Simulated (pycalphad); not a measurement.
CALPHAD calculation (pycalphad, COST 507 light-alloy database (1999)), 1 atm. The data set is of 1999 and partly superseded. Phase fractions are per mole of atoms.

Problem. Give the equilibrium state of W-51.4Al (at.%) at 2750 K.

Solution. 
```
T = 2750.00 K, P = 101325 Pa, N = 1 mol of atoms
G = -199284 J/mol, H = 82595 J/mol, S = 102.50 J/(mol K)  (SER reference)
chemical potentials (J/mol): W -188318, Al -209653
phase             fraction       x(W)      x(Al)
LIQUID              0.7921     0.3650     0.6350
BCC_A2              0.2079     0.9471     0.0529
```

Problem. Give the equilibrium state of W-51.4Al (at.%) at 1400 K.

Solution. 
```
T = 1400.00 K, P = 101325 Pa, N = 1 mol of atoms
G = -76975 J/mol, H = 24373 J/mol, S = 72.39 J/(mol K)  (SER reference)
chemical potentials (J/mol): W -73975, Al -79811
phase             fraction       x(W)      x(Al)
AL4W                0.5729     0.2000     0.8000
BCC_A2              0.4271     0.8696     0.1304
```

Database names, with the compositions (at.%) that they take in these runs: AL4W: Al 80 W 20. BCC_A2 is bcc.
